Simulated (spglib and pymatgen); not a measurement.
Consider the following.

```
CELL_PARAMETERS angstrom
      7.60067     0.00000     0.00000
      0.00000     5.68097     0.00000
     -3.05831     0.00000     7.23042
ATOMIC_POSITIONS crystal
  Pb 0.08860 0.75436 0.11706
  Pb 0.91140 0.24564 0.88294
  Pb 0.91140 0.25436 0.38294
  Pb 0.08860 0.74564 0.61706
  Pb 0.61226 0.74170 0.14615
  Pb 0.38774 0.25830 0.85385
  Pb 0.38774 0.24170 0.35385
  Pb 0.61226 0.75830 0.64615
  O  0.36872 0.62692 0.26513
  O  0.63128 0.37308 0.73487
  O  0.63128 0.12692 0.23487
  O  0.36872 0.87308 0.76513
  O  0.80945 0.90880 0.94957
  O  0.19055 0.09120 0.05043
  O  0.19055 0.40880 0.55043
  O  0.80945 0.59120 0.44957
  O  0.93370 0.43250 0.14040
  O  0.06630 0.56750 0.85960
  O  0.06630 0.93250 0.35960
  O  0.93370 0.06750 0.64040
```

**Question.** Find the space group, the conventional cell and the occupied Wyckoff positions.

**Answer.** Monoclinic, point group 2/m, Pearson symbol mP20; the primitive cell holds 20 atoms. Sites, in one of the equivalent choices of origin:

Space group P2₁/c (No. 14); a = 7.6007 Å, b = 5.6810 Å, c = 7.8506 Å, α = γ = 90.00°, β = 112.93°

| atom | site | symmetry | x | y | z |
|---|---|---|---|---|---|
| Pb | 4e | 1 | 0.0886 | 0.7544 | 0.1171 |
| Pb | 4e | 1 | 0.3877 | 0.2417 | 0.3539 |
| O | 4e | 1 | 0.6313 | 0.1269 | 0.2349 |
| O | 4e | 1 | 0.1905 | 0.0912 | 0.0504 |
| O | 4e | 1 | 0.0663 | 0.9325 | 0.3596 |

Structure: Materials Project mp-20078, relaxed with DFT. (spglib and pymatgen; tolerance 0.01 Å.)
